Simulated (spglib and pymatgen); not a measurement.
```cif
data_H8K4O16P4
_chemical_formula_sum 'K4 H8 P4 O16'
_space_group_name_H-M_alt 'P21/c'
_space_group_IT_number 14
_space_group_name_Hall '-P 2ybc'
_cell_length_a 6.20086
_cell_length_b 4.55954
_cell_length_c 14.48586
_cell_angle_alpha 90.000
_cell_angle_beta 92.032
_cell_angle_gamma 90.000
loop_
_atom_site_label
_atom_site_type_symbol
_atom_site_symmetry_multiplicity
_atom_site_Wyckoff_symbol
_atom_site_fract_x
_atom_site_fract_y
_atom_site_fract_z
_atom_site_occupancy
K1 K 4 e 0.23300 0.48828 0.36575 1
H1 H 2 c 0.00000 0.00000 0.50000 1
H2 H 4 e 0.26073 0.99398 0.18396 1
H3 H 2 d 0.50000 0.00000 0.50000 1
P1 P 4 e 0.26091 0.46270 0.12463 1
O1 O 4 e 0.33591 0.20122 0.19031 1
O2 O 4 e 0.09564 0.33274 0.05195 1
O3 O 4 e 0.16344 0.70525 0.18311 1
O4 O 4 e 0.53378 0.07786 0.42254 1
```

**Question.** Decompose the zone-centre vibrations into irreducible representations and say which are IR or Raman active.

**Answer.** Point group 2/m, 32 atoms in the primitive cell, 96 modes. Γ = 21Ag + 21Bg + 27Au + 27Bu. Acoustic: Au + 2Bu. IR active: 26Au + 25Bu. Raman active: 21Ag + 21Bg. Silent: none. (Labels as in phonopy's character tables, standard setting.)

Structure: Materials Project mp-24262, relaxed with DFT. Worked out with spglib and pymatgen to 0.01 Å.
